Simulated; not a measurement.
## A failed many-body run on CsPbCl3 (Pm-3m)

What is wrong with this input for CsPbCl3 (Pm-3m)?

Method: Bethe-Salpeter equation with static RPA screening on PBE, plane waves, PAW; PAW set soft_1.

## Step 1: Starting point

It takes space group Pm-3m (No. 221, cubic). The conventional cell has a = 5.605 Å, b = 5.605 Å, c = 5.605 Å, α = 90.00°, β = 90.00°, γ = 90.00°. Cs has 12 Cl at 3.96 Å nearest. Nearest to Pb lie 6 Cl at 2.80 Å. Nearest to Cl lie 2 Pb at 2.80 Å and 4 Cs at 3.96 Å. Farther neighbours and most contacts between anions are not listed.

The cell and positions come from the Crystallography Open Database and are kept as given unless a step says otherwise. Spin-orbit coupling is left out unless a step names it. The default PAW set here is soft_1. Its files were made with PBE.

## Step 2: First try

File input.yaml:

```yaml
crystal:
  lattice:
    - [5.605, 0.0, 0.0]
    - [0.0, 5.605, 0.0]
    - [0.0, 0.0, 5.605]
  atoms:
    - { symbol: Cs, position: [0.0, 0.0, 0.0] }
    - { symbol: Pb, position: [0.5, 0.5, 0.5] }
    - { symbol: Cl, position: [0.5, 0.5, 0.0] }
    - { symbol: Cl, position: [0.0, 0.5, 0.5] }
    - { symbol: Cl, position: [0.5, 0.0, 0.5] }
kpoints:
  mp_grid: { grid: [2, 2, 2] }
hamiltonian:
  xc: pbe
  pseudopotentials: { kind: paw, paw: { folder: soft_1 } }
scf:
  occupations: { method: fixed }
gw:
  n_empty_bands: 185
  ecut_chi: 60
  qp_bands: [v2, c2]
  qp_kpoints: band_edges
  screening: { model: contour_deformation }
  bse: { transition_bands: [v3, v1] }
```

Run with:

```console
> dft run input.yaml --threads 2 --pin off --max-ram 92160MiB --backend cpu --events-out ev --progress --plain --runs-dir out
```

Numbers of over 12 decimals in the logs are rounded to 6 here.

What it wrote:

```text
Error: inconsistent input (gw.bse.transition_bands): [v3, v1] must straddle the occupied bands, of which v1 is the highest — the excitonic basis needs ≥ 1 valence and ≥ 1 conduction band; widen the window across the gap
```

It took 0.09 s on 2 threads of AMD EPYC 7R13 (Zen 3), shared host; peak memory 0.075 GiB.

Q: What is the fault?

The run ended with an error.

The program's message: “Error: inconsistent input (gw.bse.transition_bands): [v3, v1] must straddle the occupied bands, of which v1 is the highest — the excitonic basis needs ≥ 1 valence and ≥ 1 conduction band; widen the wi …”

The fault: exciton window without empty bands. An electron-hole pair needs filled and empty bands in the window.

## Step 3: A better input

Light makes an electron and a hole together. The Bethe-Salpeter equation adds their screened attraction and their exchange, in a window of bands around the gap. The screening is rebuilt for this mesh, statically, with 286 empty bands and 150 eV, which need not match the G0W0 run that gave the shift.

input.yaml, the sections that differ from step 2:

```yaml
kpoints:
  mp_grid: { grid: [4, 4, 4] }
gw:
  n_empty_bands: 286
  ecut_chi: 150
  qp_bands: [v1, c1]
  qp_kpoints: []
  bse:
    transition_bands: [v9, c5]
    qp_source: scissors
    spin: both
    broadening: 0.15
    e_max: 9
    de: 0.1
    n_excitons: 12
    scissors: 1.287
# crystal, hamiltonian, scf: as in step 2
```

Run with:

```console
> dft run input.yaml --threads 2 --pin off --max-ram 92160MiB --backend cuda --events-out ev --progress --plain --runs-dir out --devices 1 --max-vram 13GiB
```

What it wrote:

```text
GPUs: using 1 of 1 available (devices: 1).
[...]
device memory: the entry about to start is reckoned to put 1.1 GiB on a device that reports 46.4 GiB free (of which the cap on the GPU budget leaves the run 13.0 GiB)
GPU FFT provider: cuFFT
GPU libraries: cuBLAS 13.8.2, cuFFT 12.4.0, cuSOLVER 12.3.4
Crystal: 5 atoms, lattice volume = 176.087 Å³
Basis set: ecut = 420 eV, 3407 PW (Γ)
Bands: 27, of which v1, the nominal top of the filled ones, is band 22 counted from 1 (21 counted from 0)
Symmetry: 48 space group operations
[...]
k-points: 10 of 64
[...]
GPU buffer pool allocated for 64000 grid points (all kernels)
GPU transforms: local potential and band sums: pruned to the plane-wave sphere, on 40×40×40
[...]
SCF iter   1: F=—  HF=-20826.798310 eV  |F-HF|=—  |Δ(HF+E_count)|=         —  Δρ=2.28e-2  dr2=2.01e0  ethr=3.10e-3  ⟨swp⟩=5.0  Hψ=1139  notcnv=0  defer=19
[...]
no quasiparticle row is asked (gw.qp_kpoints: []): no self-energy is formed
--- BSE, the full Hamiltonian: transition bands 14..27 (1-based), QP source scissors Δ = 1.2870 eV, η = 0.1500 eV ---
  direct gap over the transition bands E_g = 3.2238 eV
  independent-particle ε₂ (isotropic): the first peak in photon energy that reaches 0.5 of the largest value on the photon grid stands at 4.1000 eV
  singlet: D = 3033 transitions (at most N_k N_v N_c = 64·9·7), matrices of 3.10 MB by symmetry, their asymmetry as assembled 5.13e-13
    solver: dense (3033 poles)
    ε₂ (isotropic): the first peak in photon energy that reaches 0.5 of the largest value on the photon grid stands at 2.8000 eV
    lowest excitons Ω (binding E_g − Ω): Ω1 = 2.8178 eV (0.4060 eV) Ω2 = 2.8178 eV (0.4060 eV) Ω3 = 2.8178 eV (0.4060 eV)
  triplet (exchange-off; dark — its exciton energies are the physical product): D = 3033 transitions (at most N_k N_v N_c = 64·9·7), matrices of 3.10 MB by symmetry, their asymmetry as assembled 5.13e-13
    solver: dense (3033 poles)
[...]
[key lines of the parts left out:]
SCF converged after 7 iterations
Free energy (F): -20825.818367 eV
Fermi energy:    4.151850 eV
```

The job ended after 26 s (1 × NVIDIA H100 80GB HBM3 (shared by 6 runs) with 2 threads; peak memory 2 GiB).

In the SCF lines HF is the Harris–Foulkes energy and dr2 the Hartree energy of the density residual, in eV; the loop may stop once dr2 is under the threshold and the program's other checks hold. Hψ counts applications of the Hamiltonian.

This step gave:

* RPA ε∞ on this mesh (eigenvalues): 4.329, 4.329, 4.329
* lowest singlet exciton: 2.818 eV
* binding of the lowest state below the direct gap: 0.4060 eV
* first strong exciton (over a fiftieth of the strongest listed): 2.818 eV
* direct gap of the transition levels: 3.224 eV
* transitions in the window: 3033
* lowest triplet exciton: 2.779 eV
* triplet binding: 0.4450 eV

The binding is 0.96 times the screened Coulomb term of one mesh cell (0.42 eV), so it is not shown settled.

The lowest singlet stands at 2.818 eV, 0.406 eV under the least direct gap on its mesh.

## Step 4: Results

| Property | Result |
| --- | --- |
| first try | refused after 0.09 s |
| better run | lowest singlet 2.82 eV (4×4×4 mesh, bands v9 to c5, scissors 1.287 eV, screening to 150 eV, broadening 0.15 eV) |

In words: Without the fault the step runs. The lowest singlet lies at 2.818 eV, 0.406 eV below the direct gap of 3.224 eV and is bright. Where an edge is built on 6p states of lead, bismuth or thallium, scalar-relativistic gaps usually stand too wide, by a few tenths to over one eV. The many-body steps are scalar-relativistic: spin-orbit coupling is not in them.

[Paths, hosts, dates, memory and timing lines, banners, echoed tables and standing remarks are left out of the program output.]

[Logs are printed without paths, hosts, clocks, repeated set-up lines and the standing remarks that a program may print on its own settings, such as how far it seeks lower states.]

[Runs of the session that timed out or met a known fault of the program may be left out.]

[Cells called generated may have been cut or substituted from an entry of the Crystallography Open Database or the Materials Project.]

[Hosts, paths, dates, database ids (printed as entryN), source tags and the programs' standing remarks are cut or masked in the printed files.]
